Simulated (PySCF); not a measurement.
Gas-phase reaction: CH₃Si(OH)₃ + 3 C₂H₆ → CH₃SiH₃ + 3 CH₃CHO (ethanal) + 6 H

Energies from PySCF, thermal terms from the rigid-rotor harmonic-oscillator model, ideal gas at 1 bar. † marks an energy on the PBE0/def2-TZVP geometry and frequencies; other levels use their own. CCSD(T) freezes the core. 6-31G* has spherical d functions here. Open shells (unrestricted): H (multiplicity 2); the rest are closed-shell singlets. B3LYP is the form with VWN-RPA correlation. CH₃Si(OH)₃: computed as isolated molecules; such fragments, hydroxides, amides, oligomers or adducts are transient or little studied in the gas. CCSD(T) isn't extrapolated to the basis-set limit.

| level | ΔH°(298 K), kJ |
|---|---|
| B3LYP/6-31G* | ___ |
| CCSD(T)/def2-SVP† | 1908 |
| HF/6-31G* | ___ |
| PBE0/def2-TZVP | 2010 |
| r2SCAN/def2-TZVP† | 2040 |

Question: Some entries are withheld; supply them.

Answer: 
- B3LYP/6-31G*, ΔH°(298 K), kJ: 1964
- HF/6-31G*, ΔH°(298 K), kJ: 1650
